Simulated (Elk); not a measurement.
An input for Elk 11.2.3 (patched build) (KCl (Pm-3m)):

```
tasks
  0

xctype
  3

rgkmax
  8.5

gmaxvr
  18.0

lmaxapw
  10

lmaxo
  8

nxlo
  2

lorbcnd
  .true.

autolinengy
  .true.

tshift
  .false.

ngridk
  4 4 4

swidth
  0.0005

maxscl
  80

vkloff
  0.05 0.15 0.25

nempty
  10

sppath
  './'

avec
  7.2550289788 0.0000000000 0.0000000000
  0.0000000000 7.2550289788 0.0000000000
  0.0000000000 0.0000000000 7.2550289788

atoms
  2
  'K.in'
  1
  0.0000000000 0.0000000000 0.0000000000
  'Cl.in'
  1
  0.5000000000 0.5000000000 0.5000000000
```

```sh
OMP_NUM_THREADS=4 elk > log
```

How long will it take on 4 threads of Arm Neoverse V1, shared host, and how much memory?

It took 23 s; on shared hardware allow 12 s to 46 s. Peak host memory was 0.18 GiB.

[Paths, hosts, dates, memory and timing lines, banners, echoed tables and standing remarks are left out of the program output.]

[Logs are printed without paths, hosts, clocks, repeated set-up lines and the standing remarks that a program may print on its own settings, such as how far it seeks lower states.]

[Runs of the session that timed out or met a known fault of the program may be left out.]

[Hosts, paths, dates, database ids (printed as entryN), source tags and the programs' standing remarks are cut or masked in the printed files.]
